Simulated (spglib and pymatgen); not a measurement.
## MgAlH₄O₂F₅ in Imma

```cif
data_H16Al4F20Mg4O8
_chemical_formula_sum 'Mg4 Al4 H16 O8 F20'
_space_group_name_H-M_alt 'Imma'
_space_group_IT_number 74
_space_group_name_Hall '-I 2b 2'
_cell_length_a 7.19673
_cell_length_b 10.41513
_cell_length_c 6.62702
_cell_angle_alpha 90.000
_cell_angle_beta 90.000
_cell_angle_gamma 90.000
loop_
_atom_site_label
_atom_site_type_symbol
_atom_site_symmetry_multiplicity
_atom_site_Wyckoff_symbol
_atom_site_fract_x
_atom_site_fract_y
_atom_site_fract_z
_atom_site_occupancy
Mg1 Mg 4 a 0.00000 0.00000 0.00000 1
Al1 Al 4 d 0.25000 0.25000 0.75000 1
H1 H 16 j 0.10813 0.09636 0.37547 1
O1 O 8 h 0.00000 0.07687 0.29052 1
F1 F 16 j 0.20623 0.62605 0.06215 1
F2 F 4 e 0.00000 0.25000 0.67908 1
```

Describe the stacking of atomic layers parallel to (001) and the surface mesh of an ideal cut.

Surface mesh 7.197 Å × 10.415 Å, angle 90.0°, area 74.95 Å². The stacking repeats (up to a lateral shift) every 3.314 Å. Layers (atoms within 0.1 Å grouped), per mesh:

| layer | height (Å) | atoms | gap to next (Å) |
|---|---|---|---|
| 1 | 0.00 | H4 | 0.36 |
| 2 | 0.36 | F | 0.20 |
| 3 | 0.56 | O2 | 0.27 |
| 4 | 0.83 | Al2 | 0.27 |
| 5 | 1.10 | O2 | 0.20 |
| 6 | 1.30 | F | 0.36 |
| 7 | 1.66 | H4 | 0.41 |
| 8 | 2.08 | F4 | 0.41 |
| 9 | 2.49 | Mg2 | 0.41 |
| 10 | 2.90 | F4 | 0.41 |

Coordinates from mp-24142 of the Materials Project (computed, not measured). By spglib and pymatgen, symprec 0.01 Å.
